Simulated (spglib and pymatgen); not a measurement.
## Nd$_{4}$S$_{3}$NCl$_{3}$: a form to analyse

Space group P6₃mc (No. 186); a = 9.372 Å, b = 9.372 Å, c = 6.885 Å, α = 90.00°, β = 90.00°, γ = 120.00°

```csv
atom,site,symmetry,x,y,z
Nd,2b,3m.,0.6667,0.3333,0.2866
Nd,6c,.m.,0.2022,0.4043,0.2521
S,6c,.m.,0.5326,0.0652,0.0304
N,2b,3m.,0.3333,0.6667,0.1310
Cl,6c,.m.,0.2626,0.1313,0.3625
```

Q: Which lines does a powder of this crystal give with neutron radiation (λ = 1.5401 Å)?

A: Simulated powder pattern, neutron, λ = 1.5401 Å (kinematic, ideal powder, no thermal factors, coherent scattering alone; the 30 strongest lines at most, above 1 %, up to 2θ = 90°):

```json
[
 {"2θ (°)": "16.87", "d (Å)": "5.250", "I/Imax (%)": "31", "hkl": "(1 0 -1 1)"},
 {"2θ (°)": "21.88", "d (Å)": "4.058", "I/Imax (%)": "50", "hkl": "(2 0 -2 0)"},
 {"2θ (°)": "25.85", "d (Å)": "3.443", "I/Imax (%)": "28", "hkl": "(0002)"},
 {"2θ (°)": "28.12", "d (Å)": "3.169", "I/Imax (%)": "33", "hkl": "(1 0 -1 2)"},
 {"2θ (°)": "31.90", "d (Å)": "2.802", "I/Imax (%)": "98", "hkl": "(2 1 -3 1)"},
 {"2θ (°)": "34.12", "d (Å)": "2.625", "I/Imax (%)": "53", "hkl": "(2 0 -2 2)"},
 {"2θ (°)": "35.62", "d (Å)": "2.518", "I/Imax (%)": "100", "hkl": "(3 0 -3 1)"},
 {"2θ (°)": "38.38", "d (Å)": "2.343", "I/Imax (%)": "78", "hkl": "(2 2 -4 0)"},
 {"2θ (°)": "42.45", "d (Å)": "2.127", "I/Imax (%)": "18", "hkl": "(3 0 -3 2)"},
 {"2θ (°)": "45.35", "d (Å)": "1.998", "I/Imax (%)": "73", "hkl": "(2 0 -2 3)"},
 {"2θ (°)": "49.55", "d (Å)": "1.838", "I/Imax (%)": "35", "hkl": "(2 1 -3 3)"},
 {"2θ (°)": "50.74", "d (Å)": "1.797", "I/Imax (%)": "20", "hkl": "(3 2 -5 1)"},
 {"2θ (°)": "52.21", "d (Å)": "1.750", "I/Imax (%)": "24", "hkl": "(3 0 -3 3)"},
 {"2θ (°)": "53.35", "d (Å)": "1.715", "I/Imax (%)": "32", "hkl": "(4 1 -5 1)"},
 {"2θ (°)": "56.09", "d (Å)": "1.638", "I/Imax (%)": "60", "hkl": "(3 2 -5 2)"},
 {"2θ (°)": "58.34", "d (Å)": "1.580", "I/Imax (%)": "43", "hkl": "(5 0 -5 1)"},
 {"2θ (°)": "59.08", "d (Å)": "1.562", "I/Imax (%)": "48", "hkl": "(3 3 -6 0)"},
 {"2θ (°)": "60.87", "d (Å)": "1.520", "I/Imax (%)": "18", "hkl": "(4 0 -4 3)"},
 {"2θ (°)": "61.73", "d (Å)": "1.501", "I/Imax (%)": "31", "hkl": "(2 1 -3 4)"},
 {"2θ (°)": "64.36", "d (Å)": "1.446", "I/Imax (%)": "18", "hkl": "(3 2 -5 3)"},
 {"2θ (°)": "71.05", "d (Å)": "1.325", "I/Imax (%)": "17", "hkl": "(5 0 -5 3)"},
 {"2θ (°)": "72.01", "d (Å)": "1.310", "I/Imax (%)": "23", "hkl": "(4 3 -7 1)"},
 {"2θ (°)": "72.39", "d (Å)": "1.304", "I/Imax (%)": "53", "hkl": "(2 0 -2 5)"},
 {"2θ (°)": "74.17", "d (Å)": "1.277", "I/Imax (%)": "49", "hkl": "(5 2 -7 1)"},
 {"2θ (°)": "75.07", "d (Å)": "1.264", "I/Imax (%)": "53", "hkl": "(3 2 -5 4)"},
 {"2θ (°)": "77.48", "d (Å)": "1.230", "I/Imax (%)": "34", "hkl": "(5 1 -6 3)"},
 {"2θ (°)": "81.40", "d (Å)": "1.181", "I/Imax (%)": "30", "hkl": "(5 0 -5 4)"},
 {"2θ (°)": "85.83", "d (Å)": "1.131", "I/Imax (%)": "21", "hkl": "(5 2 -7 3)"},
 {"2θ (°)": "87.78", "d (Å)": "1.111", "I/Imax (%)": "23", "hkl": "(6 2 -8 1)"},
 {"2θ (°)": "88.98", "d (Å)": "1.099", "I/Imax (%)": "41", "hkl": "(5 3 -8 2)+(7 0 -7 2)"}
]
```

Coordinates from mp-559514 of the Materials Project (computed, not measured). Analysis: spglib and pymatgen, 0.01 Å.
